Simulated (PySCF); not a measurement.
Gas-phase reaction: SiCl₄ + 4 H₂SiO → Si(OH)₄ + 4 SiHCl

Method: PySCF energies plus ideal-gas RRHO corrections (1 bar). † marks an energy on the PBE0/def2-TZVP geometry and frequencies; other levels use their own. CCSD(T) freezes the core. 6-31G* has spherical d functions here. All species are closed-shell singlets. B3LYP is the form with VWN-RPA correlation. H₂SiO, SiHCl: computed as isolated molecules; such fragments, hydroxides, amides, oligomers or adducts are transient or little studied in the gas. CCSD(T) isn't extrapolated to the basis-set limit; its ΔH°(298 K) is -68.0 kJ in def2-SVP and -56.0 kJ in def2-TZVPP. The harmonic model lacks anharmonicity and excited electronic states, which grow with temperature; levels with a mode under 35 cm⁻¹ are left out. Internal rotation in Si(OH)₄ is treated as a harmonic vibration of one conformer, which makes the entropy rough. Warning, large T1 diagnostic: H₂SiO (CCSD(T)/def2-SVP†, CCSD(T)/def2-TZVPP†).

| level | ΔE electronic, kJ | ΔH°(298 K), kJ | ΔS°(298 K), J/K | ΔG°(1600 K), kJ |
|---|---|---|---|---|
| B3LYP/6-31G* | -61 | -43 | 63 | -155 |
| B3LYP/def2-TZVP† | -63 | -41 | 63 | -154 |
| BLYP/def2-TZVP† | -23 | -1 | 63 | -114 |
| CCSD(T)/def2-SVP† | -90 | -68 | 63 | -180 |
| CCSD(T)/def2-TZVPP† | -78 | -56 | 63 | -168 |
| M06-2X/def2-TZVP† | -137 | -115 | 63 | -227 |
| PBE/def2-TZVP† | -33 | -11 | 63 | -123 |
| PBE0/def2-QZVP† | -90 | -68 | 63 | -181 |
| PBE0/def2-SVP† | -123 | -101 | 63 | -213 |
| LDA/def2-TZVP† | -66 | -44 | 63 | -156 |
| ωB97M-V/def2-TZVP† | -93 | -71 | 63 | -184 |
ΔH° is lowest at M06-2X/def2-TZVP† and highest at BLYP/def2-TZVP†. No reference value is set beside these.
